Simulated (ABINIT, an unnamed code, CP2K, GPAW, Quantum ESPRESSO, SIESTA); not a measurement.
# Code comparison for TaCu3Se3S (P1, 8 atoms in the cell)

Self-consistent single point, at a second geometry (lattice scaled by 0.98). First geometry:

```yaml
crystal:
  lattice:
    - [3.98575, 2.30117, 3.30573]
    - [-3.98575, 2.30117, 3.30573]
    - [0.00000, -4.60235, 3.30573]
  atoms:
    - { symbol: Ta, position: [0.99520, 0.99905, 0.00205] }
    - { symbol: Cu, position: [0.49948, 0.00949, 0.99662] }
    - { symbol: Cu, position: [0.00885, 0.49481, 0.00611] }
    - { symbol: Cu, position: [0.00301, 0.00241, 0.49931] }
    - { symbol: Se, position: [0.75396, 0.75490, 0.25435] }
    - { symbol: Se, position: [0.25978, 0.75166, 0.75145] }
    - { symbol: Se, position: [0.74822, 0.25107, 0.75884] }
    - { symbol: S, position: [0.23149, 0.23661, 0.23126] }
```

Shared settings, as the unnamed code writes them: kpoints.mp_grid.grid = 2 2 2; scf.occupations.method = fixed. Potentials and cutoffs stand in the table.

```json
[
 {"code": "CP2K", "model": "PBEsol, GPW, DZVP-MOLOPT-SR-GTH basis, GTH-PBE potentials (GTH_POTENTIALS)", "ΔF from the first geometry (meV/atom)": "14.8", "pressure (GPa)": "4.77", "largest force (eV/Å)": "–", "gap on the mesh (eV)": "1.598", "cutoff": "grid 600 Ry"},
 {"code": "unnamed code", "model": "PBEsol, PAW files made with PBE", "ΔF from the first geometry (meV/atom)": "3.1", "pressure (GPa)": "3.13", "largest force (eV/Å)": "1.471", "gap on the mesh (eV)": "1.598", "cutoff": "420 eV"},
 {"code": "ABINIT", "model": "PBEsol, PAW (JTH v2.0 PBE PAW, files made for PBE)", "ΔF from the first geometry (meV/atom)": "5.1", "pressure (GPa)": "3.33", "largest force (eV/Å)": "1.535", "gap on the mesh (eV)": "1.596", "cutoff": "30 Ha"},
 {"code": "SIESTA", "model": "GGA PBEsol, numerical atomic orbitals DZP, PseudoDojo PBEsol standard norm-conserving potentials (rewritten from UPF to PSML)", "ΔF from the first geometry (meV/atom)": "12.4", "pressure (GPa)": "4.62", "largest force (eV/Å)": "2.422", "gap on the mesh (eV)": "1.675", "cutoff": "grid 400 Ry"},
 {"code": "Quantum ESPRESSO", "model": "PBEsol, PSlibrary PAW (PBE) pseudopotentials", "ΔF from the first geometry (meV/atom)": "4.0", "pressure (GPa)": "2.96", "largest force (eV/Å)": "1.511", "gap on the mesh (eV)": "1.598", "cutoff": "50 Ry"},
 {"code": "GPAW", "model": "PBEsol, GPAW PAW datasets PBEsol (made by gpaw-setup)", "ΔF from the first geometry (meV/atom)": "7.7", "pressure (GPa)": "3.64", "largest force (eV/Å)": "1.534", "gap on the mesh (eV)": "1.592", "cutoff": "850 eV"}
]
```

Size of the force on each atom (eV/Å): Sizes of forces hide their directions.

```csv
code,Ta1,Cu2,Cu3,Cu4,Se5,Se6,Se7,S8
unnamed code,1.152,0.575,0.160,0.218,1.447,0.370,1.471,0.714
ABINIT,1.173,0.604,0.151,0.228,1.507,0.408,1.535,0.743
SIESTA,1.476,0.873,0.120,0.436,2.376,1.145,2.422,0.905
Quantum ESPRESSO,1.178,0.612,0.138,0.243,1.477,0.394,1.511,0.655
GPAW,1.158,0.589,0.187,0.217,1.501,0.414,1.534,0.781
```

A dash marks a value that a program does not give, or that is left out as unsure.

Gaps are read on the mesh.

On the unnamed code's run: spin-orbit coupling is off.

The spread over the programs that give each value: ΔF from the first geometry within 11.7 meV/atom; pressure within 1.81 GPa; largest force within 0.951 eV/Å; gap on the mesh within 0.083 eV.

CP2K and SIESTA use small atom-centred bases, whose incompleteness enters pressures, forces and empty levels differently from a plane-wave cutoff. The unnamed code's pressure is given at a fixed set of plane waves, as the other plane-wave codes print theirs; with its correction for the finite basis it is 3.18 GPa. In the pressure, CP2K (by 1.54) and SIESTA (by 1.39) lie more than 1 GPa from the median of the plane-wave programs. In the force vectors, SIESTA (by 0.912) lies more than 0.08 eV/Å from the median of the plane-wave programs.

The shared mesh is coarse (it stands for a supercell whose shortest vector is 11 Å), so the values are not converged in it.

The starting cell comes from a database of computed structures (which also holds hypothetical and non-ambient phases and stackings), without a prior relaxation at this level. Its atoms were displaced at random from the sites of space group no. 160. For this run, on top of that: lattice scaled by 0.98.

Left out of this page: Elk (not drawn, or without a comparable value).

Keys are those of the unnamed code.
